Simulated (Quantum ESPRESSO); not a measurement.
# AlN/SiC(110) interfaces, stepped through the in-plane cubic lattice constant, part 3 of 10

What law, if any, do the results for AlN/SiC(110) interfaces follow against the in-plane cubic lattice constant?

Quantum ESPRESSO 7.5; plane-wave DFT, LDA, GBRV ultrasoft pseudopotentials.

So far. Step 2 (Relaxing cell and ions, 4.261 Å):  The last row is no step: it is a fresh SCF in the final cell with a new plane-wave basis, -0 meV from the row before.

The structure was built from a prototype and need not be the compound's stable phase.

### 5. Variable-cell relaxation, 4.261 Å

System of this step: SiC, held at a = 4.261 Å in the (110) plane. The structure is orthorhombic, space group Imm2 (No. 44). Conventional cell: a = 3.013 Å, b = 3.065 Å, c = 4.261 Å, α = 90.00°, β = 90.00°, γ = 90.00°. Nearest to Si lie 4 C at 1.85 to 1.87 Å. C has 4 Si at 1.85 to 1.87 Å nearest. Farther neighbours are not listed.

m0.relax.in reads:

```
&control
  prefix = 'm0.relax'
  outdir = './out'
  pseudo_dir = './pseudo'
  nstep = 70
  forc_conv_thr = 0.0004
  calculation = 'vc-relax'
/
&system
  ibrav = 0
  nat = 4
  ntyp = 2
  ecutwfc = 48
  ecutrho = 240
  occupations = 'smearing'
  smearing = 'fd'
  degauss = 0.002
/
&electrons
  conv_thr = 1e-09
  mixing_beta = 0.4
  electron_maxstep = 120
/
&ions
/
&cell
  cell_dofree = 'z'
  press_conv_thr = 0.4
/
ATOMIC_SPECIES
  Si  28.0850  si_lda_v1.uspp.F.UPF
  C   12.0110  c_lda_v1.2.uspp.F.UPF
CELL_PARAMETERS angstrom
  4.26100000000000 0.00000000000000 0.00000000000000
  0.00000000000000 3.01298199463588 0.00000000000000
  0.00000000000000 0.00000000000000 3.06450398674415
ATOMIC_POSITIONS crystal
  Si  0.000000000000 0.000000000000 0.000000000000
  C   0.250000000000 0.500000000000 0.000000000000
  Si  0.500000000000 0.500000000000 0.500000000000
  C   0.750000000000 0.000000000000 0.500000000000
K_POINTS automatic
  3 4 4 0 0 0
```

Launch:

```bash
> OMP_NUM_THREADS=1 mpirun -n 4 pw.x -nk 2 -in m0.relax.in > m0.relax.out
```

The program printed:

```text
[banner, memory and clock lines left out]
Program PWSCF v.7.5 starts

          URL

     Found identity + ( -0.5000 -0.5000 -0.5000) symmetry
     This is a supercell, fractional translations are disabled
     Message from routine setup:
     using ibrav=0 with symmetry is DISCOURAGED, use correct ibrav instead

     bravais-lattice index     =            0
     lattice parameter (alat)  =       8.0521  a.u.
     unit-cell volume          =     265.5002 (a.u.)^3
     number of atoms/cell      =            4
     number of atomic types    =            2
     number of electrons       =        16.00
     number of Kohn-Sham states=           12
     kinetic-energy cutoff     =      48.0000  Ry
     charge density cutoff     =     240.0000  Ry
     scf convergence threshold =      1.0E-09
     mixing beta               =       0.4000
     number of iterations used =            8  plain     mixing
     energy convergence thresh.=      1.0E-04
     force convergence thresh. =      4.0E-04
     press convergence thresh. =      4.0E-01
     Exchange-correlation= SLA  PZ   NOGX NOGC
                           (   1   1   0   0   0   0   0)
     nstep                     =           70

     celldm(1)=   8.052123  celldm(2)=   0.000000  celldm(3)=   0.000000
     celldm(4)=   0.000000  celldm(5)=   0.000000  celldm(6)=   0.000000

     crystal axes: (cart. coord. in units of alat)
               a(1) = (   1.000000   0.000000   0.000000 )
               a(2) = (   0.000000   0.707107   0.000000 )
               a(3) = (   0.000000   0.000000   0.719198 )

     reciprocal axes: (cart. coord. in units 2 pi/alat)
               b(1) = (  1.000000  0.000000  0.000000 )
               b(2) = (  0.000000  1.414214  0.000000 )
               b(3) = (  0.000000  0.000000  1.390437 )

     PseudoPot. # 1 for Si read from file:
     ./pseudo/si_lda_v1.uspp.F.UPF
     Pseudo is Ultrasoft + core correction, Zval =  4.0
     Generated by new atomic code, or converted to UPF format
     Using radial grid of  899 points,  6 beta functions with:
                l(1) =   0
                l(2) =   0
                l(3) =   1
                l(4) =   1
                l(5) =   2
                l(6) =   2
     Q(r) pseudized with  8 coefficients,  rinner =    0.900   0.900   0.900
                                                       0.900   0.900

     PseudoPot. # 2 for C  read from file:
     ./pseudo/c_lda_v1.2.uspp.F.UPF
     Pseudo is Ultrasoft + core correction, Zval =  4.0
     Generated by new atomic code, or converted to UPF format
     Using radial grid of  721 points,  4 beta functions with:
                l(1) =   0
                l(2) =   0
                l(3) =   1
                l(4) =   1
     Q(r) pseudized with  8 coefficients,  rinner =    1.100   1.100   1.100

     atomic species   valence    mass     pseudopotential
     Si                4.00    28.08500     Si( 1.00)
     C                 4.00    12.01100     C ( 1.00)

      4 Sym. Ops. (no inversion) found

   Cartesian axes

     site n.     atom                  positions (alat units)
         1        Si     tau(   1) = (   0.0000000   0.0000000   0.0000000  )
         2        C      tau(   2) = (   0.2500000   0.3535534   0.0000000  )
         3        Si     tau(   3) = (   0.5000000   0.3535534   0.3595992  )
         4        C      tau(   4) = (   0.7500000   0.0000000   0.3595992  )

     number of k points=    18  Fermi-Dirac smearing, width (Ry)=  0.0020
                       cart. coord. in units 2pi/alat
        k(    1) = (   0.0000000   0.0000000   0.0000000), wk =   0.0416667
        k(    2) = (   0.0000000   0.0000000   0.3476093), wk =   0.0833333
        k(    3) = (   0.0000000   0.0000000  -0.6952185), wk =   0.0416667
        k(    4) = (   0.0000000   0.3535534   0.0000000), wk =   0.0833333
        k(    5) = (   0.0000000   0.3535534   0.3476093), wk =   0.1666667
        k(    6) = (   0.0000000   0.3535534  -0.6952185), wk =   0.0833333
        k(    7) = (   0.0000000  -0.7071068   0.0000000), wk =   0.0416667
        k(    8) = (   0.0000000  -0.7071068   0.3476093), wk =   0.0833333
        k(    9) = (   0.0000000  -0.7071068  -0.6952185), wk =   0.0416667
        k(   10) = (   0.3333333   0.0000000   0.0000000), wk =   0.0833333
        k(   11) = (   0.3333333   0.0000000   0.3476093), wk =   0.1666667
        k(   12) = (   0.3333333   0.0000000  -0.6952185), wk =   0.0833333
        k(   13) = (   0.3333333   0.3535534   0.0000000), wk =   0.1666667
        k(   14) = (   0.3333333   0.3535534   0.3476093), wk =   0.3333333
        k(   15) = (   0.3333333   0.3535534  -0.6952185), wk =   0.1666667
        k(   16) = (   0.3333333  -0.7071068   0.0000000), wk =   0.0833333
        k(   17) = (   0.3333333  -0.7071068   0.3476093), wk =   0.1666667
        k(   18) = (   0.3333333  -0.7071068  -0.6952185), wk =   0.0833333

     Dense  grid:    16671 G-vectors     FFT dimensions: (  40,  30,  30)

     Smooth grid:    11947 G-vectors     FFT dimensions: (  36,  25,  25)

     Initial potential from superposition of free atoms

     starting charge      15.9987, renormalised to      16.0000
     Starting wfcs are   16 randomized atomic wfcs

     per-process dynamical memory:    18.3 Mb

     Self-consistent Calculation

     iteration #  1     ecut=    48.00 Ry     beta= 0.40
     Davidson diagonalization with overlap
     ethr =  1.00E-02,  avg # of iterations =  3.5

     total energy              =     -42.24149304 Ry
     estimated scf accuracy    <       0.96713729 Ry

     iteration #  2     ecut=    48.00 Ry     beta= 0.40
     Davidson diagonalization with overlap
     ethr =  6.04E-03,  avg # of iterations =  2.0

     total energy              =     -42.38774373 Ry
     estimated scf accuracy    <       0.03281426 Ry

     iteration #  3     ecut=    48.00 Ry     beta= 0.40
     Davidson diagonalization with overlap
     ethr =  2.05E-04,  avg # of iterations =  4.0

     total energy              =     -42.39115560 Ry
     estimated scf accuracy    <       0.00829750 Ry

     iteration #  4     ecut=    48.00 Ry     beta= 0.40
     Davidson diagonalization with overlap
     ethr =  5.19E-05,  avg # of iterations =  2.8

     total energy              =     -42.39198061 Ry
     estimated scf accuracy    <       0.00081104 Ry

     iteration #  5     ecut=    48.00 Ry     beta= 0.40
     Davidson diagonalization with overlap
     ethr =  5.07E-06,  avg # of iterations =  4.1

     total energy              =     -42.39194561 Ry
     estimated scf accuracy    <       0.00028829 Ry

[...]
starting charge      15.9987, renormalised to      16.0000
     Starting wfcs are   16 randomized atomic wfcs

     per-process dynamical memory:    30.9 Mb

     Self-consistent Calculation

     iteration #  1     ecut=    48.00 Ry     beta= 0.40
     Davidson diagonalization with overlap
     c_bands:  2 eigenvalues not converged
     c_bands:  1 eigenvalues not converged
     ethr =  1.00E-06,  avg # of iterations = 16.2

     total energy              =     -42.24229699 Ry
     estimated scf accuracy    <       0.96676411 Ry

     iteration #  2     ecut=    48.00 Ry     beta= 0.40
     Davidson diagonalization with overlap
     ethr =  6.04E-03,  avg # of iterations =  2.0

     total energy              =     -42.38837349 Ry
     estimated scf accuracy    <       0.03155884 Ry

     iteration #  3     ecut=    48.00 Ry     beta= 0.40
     Davidson diagonalization with overlap
     ethr =  1.97E-04,  avg # of iterations =  3.3

     total energy              =     -42.39159857 Ry
     estimated scf accuracy    <       0.00832441 Ry

     iteration #  4     ecut=    48.00 Ry     beta= 0.40
     Davidson diagonalization with overlap
     ethr =  5.20E-05,  avg # of iterations =  2.3

     total energy              =     -42.39226226 Ry
     estimated scf accuracy    <       0.00096175 Ry

     iteration #  5     ecut=    48.00 Ry     beta= 0.40
     Davidson diagonalization with overlap
     ethr =  6.01E-06,  avg # of iterations =  2.6

     total energy              =     -42.39220101 Ry
     estimated scf accuracy    <       0.00024634 Ry

     iteration #  6     ecut=    48.00 Ry     beta= 0.40
     Davidson diagonalization with overlap
     ethr =  1.54E-06,  avg # of iterations =  2.6

     total energy              =     -42.39226128 Ry
     estimated scf accuracy    <       0.00000313 Ry

     iteration #  7     ecut=    48.00 Ry     beta= 0.40
     Davidson diagonalization with overlap
     ethr =  1.96E-08,  avg # of iterations =  3.7

     total energy              =     -42.39226097 Ry
     estimated scf accuracy    <       0.00000490 Ry

     iteration #  8     ecut=    48.00 Ry     beta= 0.40
     Davidson diagonalization with overlap
     ethr =  1.96E-08,  avg # of iterations =  2.0

     total energy              =     -42.39226158 Ry
     estimated scf accuracy    <       0.00000015 Ry

     iteration #  9     ecut=    48.00 Ry     beta= 0.40
     Davidson diagonalization with overlap
     ethr =  9.58E-10,  avg # of iterations =  2.7

     total energy              =     -42.39226163 Ry
     estimated scf accuracy    <          2.4E-09 Ry

     iteration # 10     ecut=    48.00 Ry     beta= 0.40
     Davidson diagonalization with overlap
     ethr =  1.52E-11,  avg # of iterations =  3.3

     total energy              =     -42.39226163 Ry
     estimated scf accuracy    <          6.3E-09 Ry

     iteration # 11     ecut=    48.00 Ry     beta= 0.40
     Davidson diagonalization with overlap
     ethr =  1.52E-11,  avg # of iterations =  2.0

     total energy              =     -42.39226163 Ry
     estimated scf accuracy    <          2.0E-10 Ry

     iteration # 12     ecut=    48.00 Ry     beta= 0.40
     Davidson diagonalization with overlap
     ethr =  1.23E-12,  avg # of iterations =  2.5

     End of self-consistent calculation

          k = 0.0000 0.0000 0.0000 (  1489 PWs)   bands (ev):

    -5.8732  -0.4861   1.9318   6.2380   6.6507   9.6753   9.8569   9.9079
    10.9766  14.0467  16.4669  17.0771

          k = 0.0000 0.0000 0.3458 (  1499 PWs)   bands (ev):

    -5.0610  -0.5729   2.4543   3.9642   7.0518   7.2399   8.2573   9.7218
    12.9706  17.1324  17.3192  17.7631

          k = 0.0000 0.0000-0.6915 (  1492 PWs)   bands (ev):

    -2.7973  -2.7973   3.8276   3.8276   5.3417   5.3417   8.6559   8.6559
    15.4458  15.4458  19.0895  19.0895

          k = 0.0000 0.3536 0.0000 (  1493 PWs)   bands (ev):

    -5.0196  -0.4426   2.5023   4.0729   6.8759   7.2069   8.3698   9.5221
    12.5864  17.0163  17.2709  17.8332

          k = 0.0000 0.3536 0.3458 (  1484 PWs)   bands (ev):

    -4.2206  -0.2699   2.7161   4.5840   4.9222   6.4880   7.8300   7.8631
    13.9163  14.9410  16.2690  19.1727

          k = 0.0000 0.3536-0.6915 (  1490 PWs)   bands (ev):

    -2.0273  -2.0273   3.6215   3.6215   5.8779   5.8779   6.5580   6.5580
    13.5134  13.5134  16.4420  16.4420

          k = 0.0000-0.7071 0.0000 (  1524 PWs)   bands (ev):

    -2.6420  -2.6420   3.8565   3.8565   5.4289   5.4289   8.4108   8.4108
    15.1273  15.1273  18.6453  18.6453

          k = 0.0000-0.7071 0.3458 (  1490 PWs)   bands (ev):

    -1.9169  -1.9169   3.5380   3.5380   5.9207   5.9207   6.5652   6.5652
    13.3810  13.3810  16.3265  16.3265

          k = 0.0000-0.7071-0.6915 (  1488 PWs)   bands (ev):

    -0.5759  -0.5759   1.7903   1.7903   6.5580   6.5580   6.5734   6.5734
    11.1092  11.1092  14.2152  14.2152

          k = 0.3333 0.0000 0.0000 (  1496 PWs)   bands (ev):

    -5.1143  -2.9375   4.8472   6.8549   7.2473   8.1135   8.4655   8.7856
    12.3592  14.9829  15.4329  17.5129

          k = 0.3333 0.0000 0.3458 (  1513 PWs)   bands (ev):

    -4.3312  -2.3184   2.7449   4.6913   6.7066   7.7558   8.9775   9.2182
    14.1292  16.2304  17.5745  17.7969

          k = 0.3333 0.0000-0.6915 (  1506 PWs)   bands (ev):

    -2.3603  -2.3603   1.4784   1.4784   8.1479   8.1479   8.7608   8.7608
    15.9608  15.9608  17.0672  17.0672

          k = 0.3333 0.3536 0.0000 (  1508 PWs)   bands (ev):

    -4.2883  -2.2613   2.9613   4.9103   6.6742   7.4144   8.7101   9.1661
    13.7871  15.8567  17.7785  18.0387

          k = 0.3333 0.3536 0.3458 (  1503 PWs)   bands (ev):

    -3.5209  -1.6612   3.0759   4.5250   4.7503   6.3152   7.6929   8.7089
    14.8439  15.8898  18.0037  18.2445

          k = 0.3333 0.3536-0.6915 (  1490 PWs)   bands (ev):

    -1.6331  -1.6331   2.1587   2.1587   5.8534   5.8534   7.5946   7.5946
    14.0848  14.0848  18.4401  18.4401

          k = 0.3333-0.7071 0.0000 (  1500 PWs)   bands (ev):

    -2.2002  -2.2002   1.5585   1.5585   8.1130   8.1130   8.5232   8.5232
    15.6051  15.6051  16.9323  16.9323

          k = 0.3333-0.7071 0.3458 (  1498 PWs)   bands (ev):

    -1.5208  -1.5208   2.1814   2.1814   5.7827   5.7827   7.5134   7.5134
    14.0293  14.0293  18.3501  18.3501

          k = 0.3333-0.7071-0.6915 (  1484 PWs)   bands (ev):

    -0.3712  -0.3712   2.3601   2.3601   5.1110   5.1110   5.2464   5.2464
    13.8790  13.8790  17.1316  17.1316

     the Fermi energy is    10.4483 ev

!    total energy              =     -42.39226163 Ry
     estimated scf accuracy    <          9.8E-12 Ry
     smearing contrib. (-TS)   =      -0.00000000 Ry
     internal energy E=F+TS    =     -42.39226163 Ry

     The total energy is F=E-TS. E is the sum of the following terms:
     one-electron contribution =      11.88581134 Ry
     hartree contribution      =       4.57927029 Ry
     xc contribution           =     -16.35773838 Ry
     ewald contribution        =     -42.49960488 Ry

     convergence has been achieved in  12 iterations

     Forces acting on atoms (cartesian axes, Ry/au):

     atom    1 type  1   force =     0.00004514    0.00000000    0.00000000
     atom    2 type  2   force =    -0.00004526    0.00000000    0.00000000
     atom    3 type  1   force =     0.00004529    0.00000000    0.00000000
     atom    4 type  2   force =    -0.00004517    0.00000000    0.00000000

     Total force =     0.000090     Total SCF correction =     0.000000

     Computing stress (Cartesian axis) and pressure

          total   stress  (Ry/bohr**3)                   (kbar)     P=       61.49
   0.00046131   0.00000000   0.00000000           67.86        0.00        0.00
   0.00000000   0.00079040   0.00000000            0.00      116.27        0.00
   0.00000000   0.00000000   0.00000226            0.00        0.00        0.33

     XML data file, charge density, pseudopotentials, collected wavefunctions

                                        0.00s GPU  (    1311 calls)
```

The job ended after 9.2 s (4 MPI ranks of Intel Xeon at 2.70GHz, shared host; peak memory 0.29 GiB).

Relaxation path:

```tsv
step	energy less that of the first step (eV)	largest force (eV/Å)	volume (Å³)
1	0.0000	0.1699	39.34
2	-0.0030	0.0599	39.50
3	-0.0033	0.0012	39.55
4	-0.0034	0.0012	39.55
```

```tsv
cell as run	before	after	change
a (Å)	4.261	4.261	+0.0 %
b (Å)	3.013	3.013	+0.0 %
c (Å)	3.065	3.081	+0.5 %
volume (Å³/atom)	9.84	9.89	+0.5 %
```

The relaxed structure:

```xyz
4
Lattice="4.2610 0.0000 0.0000 0.0000 3.0130 0.0000 0.0000 0.0000 3.0808" Properties=species:S:1:pos:R:3 pbc="T T T"
Si   -0.0053    0.0000    0.0000
C     1.0705    1.5065    0.0000
Si    2.1252    1.5065    1.5404
C     3.2010    0.0000    1.5404
```

 The last row is no step: it is a fresh SCF in the final cell with a new plane-wave basis, -0 meV from the row before.

Read from the output:

| Item | Value |
| --- | --- |
| free energy | -576.7761 eV |
| Fermi energy | 10.45 eV |

(Continued in part 4 of 10.)

[Logs are printed without paths, hosts, clocks, repeated set-up lines and the standing remarks that a program may print on its own settings, such as how far it seeks lower states.]

[Hosts, paths, dates, database ids (printed as entryN), source tags and the programs' standing remarks are cut or masked in the printed files.]

[Maps of the electrostatic potential energy from the unnamed code leave out the sawtooth potential of an applied field or a dipole correction, so their vacuum need not be flat; planar profiles and work functions include it.]
